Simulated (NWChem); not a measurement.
```csv
,SMILES,formula,geometry optimised at
A,[CH3][SnH]([CH3])[F],C2H7FSn,PBE0/def2-SVP
B,[NH2][Zr](=[NH])[OH],ZrN2H4O,PBE0/def2-SVP
C,CC[Te]F,C2H5FTe,PBE0/def2-SVP
D,C[O][Cd][SH],CH4CdOS,PBE-D3(BJ)/def2-SVP
```

Rank by dipole moment, lowest first, as NWChem gives it at PBE/STO-3G, non-relativistic. Flexible species stand in one conformer each, which need not be the lowest.

D (0.64 D), A (0.96 D), C (1.26 D), B (2.52 D)
